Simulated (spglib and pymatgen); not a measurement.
Space group P6₃/mmc (No. 194); a = 5.5641 Å, b = 5.5641 Å, c = 4.4131 Å, α = 90.00°, β = 90.00°, γ = 120.00°

| atom | site | symmetry | x | y | z |
|---|---|---|---|---|---|
| Re | 6h | mm2 | 0.1588 | 0.3176 | 0.2500 |
| Pt | 2d | -6m2 | 0.6667 | 0.3333 | 0.2500 |

Problem. What layers does a cut along (001) meet, and what is the surface unit cell?

Solution. Surface mesh 5.564 Å × 5.564 Å, angle 120.0°, area 26.81 Å². The stacking repeats (up to a lateral shift) every 4.413 Å. Layers (atoms within 0.1 Å grouped), per mesh:

```tsv
layer	height (Å)	atoms	gap to next (Å)
1	0.00	Pt Re3	2.21
2	2.21	Pt Re3	2.21
```

Coordinates from mp-862589 of the Materials Project (computed, not measured). By spglib and pymatgen, symprec 0.01 Å.
